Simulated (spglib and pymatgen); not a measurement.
```cif
data_Cu32Ti64
_chemical_formula_sum 'Ti64 Cu32'
_space_group_name_H-M_alt 'Fd-3m :1'
_space_group_IT_number 227
_space_group_name_Hall 'F 4d 2 3 -1d'
_cell_length_a 11.45346
_cell_length_b 11.45346
_cell_length_c 11.45346
_cell_angle_alpha 90.000
_cell_angle_beta 90.000
_cell_angle_gamma 90.000
loop_
_atom_site_label
_atom_site_type_symbol
_atom_site_symmetry_multiplicity
_atom_site_Wyckoff_symbol
_atom_site_fract_x
_atom_site_fract_y
_atom_site_fract_z
_atom_site_occupancy
Ti1 Ti 16 c 0.12500 0.12500 0.12500 1
Ti2 Ti 48 f 0.00000 0.00000 0.31635 1
Cu1 Cu 32 e 0.33577 0.33577 0.33577 1
```

Q: How many optical modes are there at Γ, of which symmetry, and which show in IR and Raman spectra?

A: Point group m-3m, 24 atoms in the primitive cell, 72 modes. Γ = 2A1g + 2Eg + 3T1g + 5T2g + 3A2u + 3Eu + 7T1u + 4T2u. Acoustic: T1u. IR active: 6T1u. Raman active: 2A1g + 2Eg + 5T2g. Silent: 3T1g + 3A2u + 3Eu + 4T2u. (Labels as in phonopy's character tables, standard setting.)

The structure is the DFT-relaxed one (GGA, GGA+U or r2SCAN) of Materials Project entry mp-1192264. Analysis: spglib and pymatgen, 0.01 Å.
